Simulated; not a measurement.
C₁₈H₁₄N₂O₂, SMILES C1(=C2/C(=O)N(c3c2cccc3)C)/c2c(N(C1=O)C)cccc2. Atoms are numbered in the order given.

```xyz
36

C     -2.8104    -3.3128    -0.2297
N     -1.6202    -2.5063    -0.1230
C     -1.6353    -1.1235    -0.1161
O     -2.6588    -0.4730    -0.2153
C     -0.1850    -0.6637    -0.0051
C      0.1850     0.6637    -0.0051
C      1.6353     1.1235    -0.1161
O      2.6588     0.4730    -0.2153
N      1.6202     2.5063    -0.1230
C      2.8104     3.3128    -0.2297
C      0.3242     2.9924    -0.0047
C     -0.0625     4.3256     0.0601
C     -1.4278     4.6048     0.2075
C     -2.3587     3.5671     0.2912
C     -1.9575     2.2273     0.2193
C     -0.5991     1.9114     0.0620
C      0.5991    -1.9114     0.0620
C      1.9575    -2.2273     0.2193
C      2.3587    -3.5671     0.2912
C      1.4278    -4.6048     0.2075
C      0.0625    -4.3256     0.0601
C     -0.3242    -2.9924    -0.0047
H     -2.9360    -3.9522     0.6599
H     -2.7713    -3.9575    -1.1232
H     -3.6670    -2.6320    -0.3110
H      2.7713     3.9575    -1.1232
H      3.6670     2.6320    -0.3110
H      2.9360     3.9522     0.6599
H      0.6740     5.1281     0.0025
H     -1.7606     5.6444     0.2592
H     -3.4194     3.7975     0.4096
H     -2.6905     1.4301     0.2692
H      2.6905    -1.4301     0.2692
H      3.4194    -3.7975     0.4096
H      1.7606    -5.6444     0.2592
H     -0.6740    -5.1281     0.0025
```
Charge 0, spin multiplicity 1.

The structure is a stationary point at B3LYP-D3(BJ)/def2-SVP.

Two levels are set side by side: PBE-D3(BJ)/def2-SVP and B3LYP-D3(BJ)/def2-SVP. Each level has its own optimised geometry; the coordinates shown are those of the second. Differences are taken from unrounded values.

```json
[
 {"quantity": "mean bond length (Å)", "B3LYP-D3(BJ)": "1.292"},
 {"quantity": "bond C1–N2 (Å)", "B3LYP-D3(BJ)": "1.442"},
 {"quantity": "bond N2–C3 (Å)", "B3LYP-D3(BJ)": "1.383"},
 {"quantity": "bond N2–C22 (Å)", "B3LYP-D3(BJ)": "1.389"},
 {"quantity": "bond C3–O4 (Å)", "B3LYP-D3(BJ)": "1.217"},
 {"quantity": "bond C3–C5 (Å)", "B3LYP-D3(BJ)": "1.526"},
 {"quantity": "bond C5–C6 (Å)", "B3LYP-D3(BJ)": "1.378"},
 {"quantity": "bond C5–C17 (Å)", "B3LYP-D3(BJ)": "1.475"},
 {"quantity": "bond C6–C7 (Å)", "B3LYP-D3(BJ)": "1.526"},
 {"quantity": "bond C6–C16 (Å)", "B3LYP-D3(BJ)": "1.475"},
 {"quantity": "bond C7–O8 (Å)", "B3LYP-D3(BJ)": "1.217"},
 {"quantity": "bond C7–N9 (Å)", "B3LYP-D3(BJ)": "1.383"},
 {"quantity": "bond N9–C10 (Å)", "B3LYP-D3(BJ)": "1.442"},
 {"quantity": "bond N9–C11 (Å)", "B3LYP-D3(BJ)": "1.389"},
 {"quantity": "bond C11–C12 (Å)", "B3LYP-D3(BJ)": "1.390"},
 {"quantity": "bond C11–C16 (Å)", "B3LYP-D3(BJ)": "1.423"},
 {"quantity": "bond C12–C13 (Å)", "B3LYP-D3(BJ)": "1.401"}
]
```

Problem. What does PBE-D3(BJ) give, and how far is it from B3LYP-D3(BJ)? (Estimate from the structure and the level; the computed values follow.)

Solution. 
```csv
quantity,PBE-D3(BJ),PBE-D3(BJ) minus B3LYP-D3(BJ)
mean bond length (Å),1.299,0.006
bond C1–N2 (Å),1.442,0.000
bond N2–C3 (Å),1.393,0.010
bond N2–C22 (Å),1.390,0.000
bond C3–O4 (Å),1.228,0.011
bond C3–C5 (Å),1.527,0.001
bond C5–C6 (Å),1.392,0.014
bond C5–C17 (Å),1.472,-0.003
bond C6–C7 (Å),1.527,0.001
bond C6–C16 (Å),1.472,-0.003
bond C7–O8 (Å),1.228,0.011
bond C7–N9 (Å),1.393,0.010
bond N9–C10 (Å),1.442,0.000
bond N9–C11 (Å),1.390,0.000
bond C11–C12 (Å),1.397,0.007
bond C11–C16 (Å),1.432,0.008
bond C12–C13 (Å),1.407,0.006
```

GGA bonds tend to be longer and softer than those of functionals with exact exchange. Differences between two approximate levels are no errors against the true value.
